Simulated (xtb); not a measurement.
A run for xtb: GFN2-xTB on LiB+, 2S+1 = 2, a spin state set in the input, which need not be the lowest, a point of a bond scan (R = 2.277 Å). Charge +1.

```
$ xtb mol.xyz --gfn 2 --sp --chrg 1 --uhf 1
2

Li     0.00000000     0.00000000     0.00000000
B      0.00000000     0.00000000     2.27716600
```

Output:

```
[...]
           -------------------------------------------------
          |                Calculation Setup                |
           -------------------------------------------------



           -------------------------------------------------
          |                 G F N 2 - x T B                 |
           -------------------------------------------------

        Reference                      10.1021/acs.jctc.8b01176
      * Hamiltonian:
        H0-scaling (s, p, d)           1.850000    2.230000    2.230000
        zeta-weighting                 0.500000
      * Dispersion:
        s8                             2.700000
        a1                             0.520000
        a2                             5.000000
        s9                             5.000000
      * Repulsion:
        kExp                           1.500000    1.000000
        rExp                           1.000000
      * Coulomb:
        alpha                          2.000000
        third order                    shell-resolved
        anisotropic                    true
        a3                             3.000000
        a5                             4.000000
        cn-shift                       1.200000
        cn-exp                         4.000000
        max-rad                        5.000000


          ...................................................
          :                      SETUP                      :
          :.................................................:
          :  # basis functions                   8          :
          :  # atomic orbitals                   8          :
          :  # shells                            4          :
          :  # electrons                         3          :
          :  max. iterations                   250          :
          :  Hamiltonian                  GFN2-xTB          :
          :  restarted?                      false          :
          :  GBSA solvation                  false          :
          :  PC potential                    false          :
          :  electronic temp.          300.0000000     K    :
          :  accuracy                    1.0000000          :
          :  -> integral cutoff          0.2500000E+02      :
          :  -> integral neglect         0.1000000E-07      :
          :  -> SCF convergence          0.1000000E-05 Eh   :
          :  -> wf. convergence          0.1000000E-03 e    :
          :  Broyden damping             0.4000000          :
          :  net charge                          1          :
          :  unpaired electrons                  1          :
          ...................................................

 iter      E             dE          RMSdq      gap      omega  full diag
   1     -0.7644804 -0.764480E+00  0.357E+01    0.20       0.0  T
   2     -0.8428752 -0.783948E-01  0.954E+00    0.10       1.0  T
   3     -0.8462555 -0.338025E-02  0.843E+00    0.13       1.0  T
   4     -0.8454136  0.841845E-03  0.133E+00    0.18       1.0  T
   5     -0.8456723 -0.258678E-03  0.134E+00    0.16       1.0  T
   6     -0.8438339  0.183844E-02  0.334E+00    0.13       1.0  T
   7     -0.8463564 -0.252253E-02  0.400E-01    0.17       1.0  T
   8     -0.8463731 -0.166718E-04  0.129E-01    0.18       1.0  T
   9     -0.8463744 -0.129868E-05  0.533E-03    0.18      13.3  T
  10     -0.8463744 -0.585022E-08  0.655E-03    0.18      10.8  T
  11     -0.8463744 -0.905769E-09  0.410E-04    0.18     172.6  T
  12     -0.8463744 -0.737266E-11  0.796E-05    0.18     887.8  T

   *** convergence criteria satisfied after 12 iterations ***

         #    Occupation            Energy/Eh            Energy/eV
      -------------------------------------------------------------
         1        2.0000           -0.6650958             -18.0982
         2        0.9572           -0.6203478             -16.8805 (HOMO)
         3        0.0214           -0.6137640             -16.7014 (LUMO)
         4        0.0214           -0.6137640             -16.7014
         5                         -0.4347705             -11.8307
         6                         -0.3032576              -8.2521
         7                         -0.3032576              -8.2521
         8                         -0.0198490              -0.5401
      -------------------------------------------------------------
                  HL-Gap            0.0065838 Eh            0.1792 eV
             Fermi-level           -0.6300592 Eh          -17.1448 eV

 SCC (total)                   0 d,  0 h,  0 min,  0.001 sec
 SCC setup                      ...        0 min,  0.000 sec (  5.640%)
 Dispersion                     ...        0 min,  0.000 sec (  1.386%)
 classical contributions        ...        0 min,  0.000 sec (  0.772%)
 integral evaluation            ...        0 min,  0.000 sec (  8.496%)
 iterations                     ...        0 min,  0.001 sec ( 67.307%)
 molecular gradient             ...        0 min,  0.000 sec ( 10.055%)
 printout                       ...        0 min,  0.000 sec (  5.704%)

         :::::::::::::::::::::::::::::::::::::::::::::::::::::
         ::                     SUMMARY                     ::
         :::::::::::::::::::::::::::::::::::::::::::::::::::::
         :: total energy              -0.844787074580 Eh    ::
         :: gradient norm              0.003812703345 Eh/a0 ::
         :: HOMO-LUMO gap              0.179153623268 eV    ::
         ::.................................................::
         :: SCC energy                -0.846374381573 Eh    ::
         :: -> isotropic ES            0.148601378264 Eh    ::
         :: -> anisotropic ES         -0.004238961962 Eh    ::
         :: -> anisotropic XC         -0.005153077015 Eh    ::
         :: -> dispersion             -0.000233567761 Eh    ::
         :: repulsion energy           0.001587306993 Eh    ::
         :: add. restraining           0.000000000000 Eh    ::
         :: total charge               1.000000000000 e     ::
         :::::::::::::::::::::::::::::::::::::::::::::::::::::

           -------------------------------------------------
          |                Property Printout                |
           -------------------------------------------------

    * Orbital Energies and Occupations

         #    Occupation            Energy/Eh            Energy/eV
      -------------------------------------------------------------
         1        2.0000           -0.6650958             -18.0982
         2        0.9572           -0.6203478             -16.8805 (HOMO)
         3        0.0214           -0.6137640             -16.7014 (LUMO)
         4        0.0214           -0.6137640             -16.7014
         5                         -0.4347705             -11.8307
         6                         -0.3032576              -8.2521
         7                         -0.3032576              -8.2521
         8                         -0.0198490              -0.5401
      -------------------------------------------------------------
                  HL-Gap            0.0065838 Eh            0.1792 eV
             Fermi-level           -0.6300592 Eh          -17.1448 eV

     #   Z          covCN         q      C6AA      α(0)
     1   3 Li       0.767     0.654    39.212    20.072
     2   5 B        0.767     0.346    51.877    15.157

 Mol. C6AA /au·bohr⁶  :        169.358701
 Mol. C8AA /au·bohr⁸  :       9327.199988
 Mol. α(0) /au        :         35.228662


Wiberg/Mayer (AO) data.
largest (>0.10) Wiberg bond orders for each atom

 ---------------------------------------------------------------------------
     #   Z sym  total        # sym  WBO       # sym  WBO       # sym  WBO
 ---------------------------------------------------------------------------
Note: The following floating-point exceptions are signalling: IEEE_DENORMAL
normal termination of xtb
     1   3 Li   0.576 --     2 B    0.576
     2   5 B    0.576 --     1 Li   0.576
 ---------------------------------------------------------------------------

Topologies differ in total number of bonds
Writing topology from bond orders to xtbtopo.mol

molecular dipole:
                 x           y           z       tot (Debye)
 q only:        0.000       0.000       1.490
   full:       -0.000      -0.000       0.974       2.476
molecular quadrupole (traceless):
                xx          xy          yy          xz          yz          zz
 q only:       -3.205       0.000      -3.205       0.000       0.000       6.411
  q+dip:       -4.980       0.000      -4.980      -0.000      -0.000       9.959
   full:       -2.935       0.000      -2.935      -0.000      -0.000       5.870


           -------------------------------------------------
          | TOTAL ENERGY               -0.844787074580 Eh   |
          | GRADIENT NORM               0.003812703345 Eh/α |
          | HOMO-LUMO GAP               0.179153623268 eV   |
           -------------------------------------------------

------------------------------------------------------------------------
------------------------------------------------------------------------
 total:
 SCF:
```

The run finished.

Cost: roughly 0.020 core-seconds.
